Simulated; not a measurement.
Candidate structures and what became of them. [C7]+. Multiplicity 2 throughout.

The numbers are results of PBE0-D3(BJ)/def2-TZVP, unrestricted as run, not measurements.

```csv
,start,first stationary point,final structure,point group,ΔE (kcal/mol)
A,centred hexagon,very flat minimum,"planar, 7 bonds (7 C with 2 neighbours)",Cs,0.0
B,capped octahedron,saddle of order 3 (C3v; mode on C),"three-dimensional, 12 bonds (4 C with 3 neighbours, 3 C with 4 neighbours)",C3v,174.8
C,zigzag chain,minimum,network as at the start; a bent chain C–C–C–C–C–C–C; against D: another conformation or arrangement,C2v,32.3
D,linear chain,minimum,network as at the start; a bent chain C–C–C–C–C–C–C,C2h,32.3
```

A symmetric start tends to keep its symmetry and may stop on a saddle point; such points were followed down their imaginary modes. ΔE is the electronic energy of the final structure above the lowest one found. Bonds are judged by distance (1.2 times the sum of covalent radii, 1.32 for bridging hydrogen, 1.5 where pieces are held stiffly; atoms across a flat four-ring of two O, N, S or halogen bridges, and doubly bridged s-block atoms, are not joined). These are local relaxations, not a global search.
The multiplicity was held at 2; other spin states were not compared, and one may lie lower.
C, D: <S²> is 1.01 against 0.75 for a pure state.
D: The run left the line of its start without a push: numerical noise or an electronic solution of lower symmetry bent it.
